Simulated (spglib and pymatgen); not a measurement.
## Y₃(SiRh)₂ structure problem

An unreduced description of a crystal follows.

```
Y3(SiRh)2
1.0
  -13.61593    -0.70989     8.66363
   -2.78592    -4.78268    -1.09565
   11.27985    -6.04922    -2.27563
Rh Si Y
8 8 12
Direct
  0.85109   0.31843   0.11728
  0.35109   0.10535   0.94090
  0.79485   0.66159   0.56104
  0.79485   0.66159   0.88466
  0.29485   0.87467   0.06104
  0.35109   0.10535   0.61728
  0.29485   0.87467   0.38466
  0.85109   0.31843   0.44090
  0.71759   0.95298   0.64559
  0.07297   0.34473   0.75097
  0.57297   0.63529   0.75097
  0.57297   0.63529   0.25097
  0.07297   0.34473   0.25097
  0.92835   0.02704   0.35635
  0.21759   0.73780   0.14559
  0.42835   0.24222   0.85635
  0.21833   0.73291   0.50081
  0.71833   0.95639   0.29185
  0.71833   0.95639   0.00081
  0.57620   0.61258   0.00420
  0.56974   0.61904   0.49774
  0.07620   0.36098   0.50420
  0.42761   0.24711   0.50113
  0.06974   0.36744   0.99774
  0.92761   0.02363   0.71009
  0.42761   0.24711   0.21009
  0.21833   0.73291   0.79185
  0.92761   0.02363   0.00113
```

### Question
Determine the space group and list the independent atoms.

### Answer
Orthorhombic, point group mmm, Pearson symbol oP28; the primitive cell holds 28 atoms. Sites, in one of the equivalent choices of origin:

Space group Pbcm (No. 57); a = 5.6423 Å, b = 7.7533 Å, c = 13.0002 Å, α = β = γ = 90.00°

| atom | site | symmetry | x | y | z |
|---|---|---|---|---|---|
| Y | 8e | 1 | 0.1383 | 0.6046 | 0.1045 |
| Y | 4d | ..m | 0.3758 | 0.2468 | 0.2500 |
| Si | 4d | ..m | 0.1424 | 0.8946 | 0.2500 |
| Si | 4c | 2.. | 0.3953 | 0.2500 | 0.0000 |
| Rh | 8e | 1 | 0.6435 | 0.4719 | 0.0882 |

Structure: Materials Project mp-504772, relaxed with DFT. Analysis: spglib and pymatgen, 0.01 Å.
